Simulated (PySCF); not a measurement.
Gas-phase reaction: 4 CCl3F + C = C2F4 + 3 CCl4

Energies from PySCF (xtb for GFN2), thermal terms from the rigid-rotor harmonic-oscillator model, ideal gas at 1 bar. Table values come from the NASA 1993 polynomials. After a fit of one offset per element over all species, the range-separated, M06-2X, PBE0/def2-QZVP and CCSD(T)/def2-TZVPP enthalpies, where run, lie to one side of the table for C2F4 (-34 kJ/mol): a fault of the table's entry, another state or a shared error of the levels is possible; this was not checked at source. † marks an energy on the PBE0/def2-TZVP geometry and frequencies; other levels use their own. CCSD(T) freezes the core. 6-31G* has spherical d functions here. Open shells (unrestricted): C (multiplicity 3, electronic degeneracy 9); the rest are closed-shell singlets. GFN2 has no spin-polarisation term. Spin-orbit splitting is ignored; it lowers the true energy and changes the entropy of C. CCSD(T) isn't extrapolated to the basis-set limit; its ΔH°(298 K) is -480.6 kJ in def2-SVP and -491.1 kJ in def2-TZVPP. The harmonic model lacks anharmonicity and excited electronic states, which grow with temperature; levels with a mode under 35 cm⁻¹ are left out. The table's entry may be an old estimate for CCl3F, C2F4 (not checked at source).

log10 K (1 bar standard state):

```tsv
T (K)	table	CCSD(T)/def2-SVP†	CCSD(T)/def2-TZVPP†	GFN2-xTB	HF/6-31G*
500	45.8	41.4	42.5	77.0	23.9
600	36.7	33.0	33.9	62.7	18.4
800	25.3	22.5	23.2	44.8	11.6
1800	6.3	5.0	5.3	15.0	0.1
2500	2.1	1.1	1.3	8.3	-2.4
```
Ten kJ in ΔG° is worth 1.04 decades in K at 500 K and 0.21 at 2500 K.
